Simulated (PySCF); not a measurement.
Gas-phase reaction: 4 Ge₂H₆ + GeF₄ = 3 Ge₃H₈ + 2 F₂

Computed with PySCF and rigid-rotor harmonic-oscillator thermochemistry at 1 bar. † marks an energy on the PBE0/def2-TZVP geometry and frequencies; other levels use their own. CCSD(T) freezes the core. 6-31G* has spherical d functions here. All species are closed-shell singlets. Ge: all electrons, no relativistic terms. CCSD(T) isn't extrapolated to the basis-set limit.

| level | ΔH°(298 K), kJ |
|---|---|
| CCSD(T)/def2-SVP† | 1214 |
| HF/6-31G* | 1315 |
| M06-2X/def2-TZVP† | 1322 |
| PBE/def2-TZVP† | 1150 |
| PBE0/def2-QZVP† | … |
| PBE0/def2-SVP† | … |
| PBE0/def2-TZVP | 1207 |
| r2SCAN/def2-TZVP† | 1223 |
| LDA/def2-TZVP† | … |
| ωB97M-V/def2-TZVP† | 1230 |
| ωB97X-V/def2-TZVP† | … |

Q: Fill in the missing entries.

A: 
- PBE0/def2-QZVP†, ΔH°(298 K), kJ: 1221
- PBE0/def2-SVP†, ΔH°(298 K), kJ: 1183
- LDA/def2-TZVP†, ΔH°(298 K), kJ: 1184
- ωB97X-V/def2-TZVP†, ΔH°(298 K), kJ: 1231
